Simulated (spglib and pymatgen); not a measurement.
## Ce₂Zn₃Cu₇ structure problem

Space group P2/m (No. 10); a = 5.149 Å, b = 4.121 Å, c = 8.953 Å, α = γ = 90.00°, β = 90.35°

```json
[
 {"atom": "Ce", "site": "2m", "symmetry": "m", "x": "0.2504", "y": "0.0000", "z": "0.2526"},
 {"atom": "Zn", "site": "2n", "symmetry": "m", "x": "0.7453", "y": "0.5000", "z": "0.2534"},
 {"atom": "Zn", "site": "1b", "symmetry": "2/m", "x": "0.0000", "y": "0.5000", "z": "0.0000"},
 {"atom": "Cu", "site": "1h", "symmetry": "2/m", "x": "0.5000", "y": "0.5000", "z": "0.5000"},
 {"atom": "Cu", "site": "1e", "symmetry": "2/m", "x": "0.5000", "y": "0.5000", "z": "0.0000"},
 {"atom": "Cu", "site": "1f", "symmetry": "2/m", "x": "0.0000", "y": "0.5000", "z": "0.5000"},
 {"atom": "Cu", "site": "2m", "symmetry": "m", "x": "0.7437", "y": "0.0000", "z": "0.0805"},
 {"atom": "Cu", "site": "2m", "symmetry": "m", "x": "0.2480", "y": "0.0000", "z": "0.5796"}
]
```

Which lines does a powder of this crystal give with Mo Kα radiation (λ = 0.71073 Å)?

Simulated powder pattern, Mo Kα, λ = 0.71073 Å (kinematic, ideal powder, no thermal factors, no anomalous dispersion; the 30 strongest lines at most, above 1 %, up to 2θ = 45°):

```tsv
2θ (°)	d (Å)	I/Imax (%)	hkl
9.89	4.121	4.2	(010)
13.46	3.032	36	(-1 1 1)+(012)
13.50	3.024	21	(111)
15.78	2.589	14	(-1 0 3)
15.87	2.575	28	(200)+(103)
18.27	2.238	19	(004)
18.28	2.237	18	(-2 0 2)
18.37	2.226	16	(202)
18.66	2.192	52	(-1 1 3)
18.73	2.184	100	(113)+(210)
19.86	2.061	42	(020)
20.82	1.967	12	(-2 1 2)+(014)
20.91	1.958	7.3	(212)
25.47	1.612	7.1	(-1 2 3)
25.52	1.609	15	(220)+(123)
26.21	1.567	5.8	(-2 1 4)+(-1 1 5)
26.36	1.559	7.2	(214)+(311)
27.12	1.516	23	(024)+(-2 2 2)
27.19	1.512	10	(222)
29.34	1.403	13	(016)
29.35	1.403	13	(-3 1 3)
29.49	1.396	13	(313)
31.87	1.294	9.6	(-2 0 6)
32.04	1.288	9.4	(206)
32.05	1.287	9.5	(400)
34.06	1.213	8.1	(-1 3 3)
34.10	1.212	16	(133)+(230)
37.84	1.096	11	(-2 2 6)
37.99	1.092	10	(226)
38.00	1.092	10	(420)
```

Structure: Materials Project mp-1226833, relaxed with DFT. By spglib and pymatgen, symprec 0.01 Å.
